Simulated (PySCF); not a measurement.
C₃H₇BO₂, SMILES COB1CCO1.

Geometry optimised at PBE-D3(BJ)/def2-SVP. This is a generated structure with no PubChem entry under its InChIKey; it may be hypothetical. The values are those of a single conformer.

Computed with PBE-D3(BJ)/def2-SVP (PySCF).

Frequencies are harmonic and unscaled.

Computed vibrational spectrum:
```csv
mode,ν (cm⁻¹),IR (km/mol),moving atoms (share of kinetic energy)
1,87,0.9,H 91 %
2,123,2.2,"H 42 %, C 39 %, O 12 %"
3,183,0.0,"O 61 %, H 25 %, C 12 %"
4,187,1.7,"C 54 %, H 28 %, O 10 %"
5,395,3.2,"H 46 %, B 42 %, O 11 %"
6,446,10.5,"O 49 %, C 28 %, H 14 %, B 10 %"
7,571,0.2,"O 55 %, C 28 %, H 11 %"
8,756,7.9,"H 74 %, B 14 %, C 11 %"
9,813,3.1,"C 45 %, O 28 %, H 20 %"
10,902,9.1,"H 61 %, B 21 %, C 14 %"
11,939,54.6,"C 63 %, O 30 %"
12,956,21.5,"C 49 %, H 33 %, O 15 %"
13,1045,68.5,"C 40 %, H 35 %, O 13 %, B 11 %"
14,1096,57.4,"C 40 %, H 28 %, O 27 %"
15,1130,21.8,"H 58 %, C 18 %, B 15 %, O 9 %"
16,1131,0.1,"H 71 %, C 25 %"
17,1146,0.1,"H 76 %, C 19 %"
18,1153,0.1,H 92 %
19,1183,15.4,"H 46 %, B 20 %, O 18 %, C 16 %"
20,1318,42.7,"H 48 %, B 20 %, C 17 %, O 15 %"
21,1362,53.6,"H 80 %, C 13 %"
22,1394,209.1,"H 73 %, C 12 %, B 11 %"
23,1418,2.3,H 97 %
24,1426,2.0,H 96 %
25,1442,12.4,H 90 %
26,1528,458.0,"B 53 %, O 22 %, H 21 %"
27,2946,63.0,H 97 %
28,2974,60.4,H 95 %
29,3021,4.6,H 94 %
30,3035,23.8,"H 90 %, C 10 %"
31,3036,29.6,"H 90 %, C 10 %"
32,3041,23.3,"H 90 %, C 10 %"
33,3083,7.3,"H 90 %, C 10 %"
```
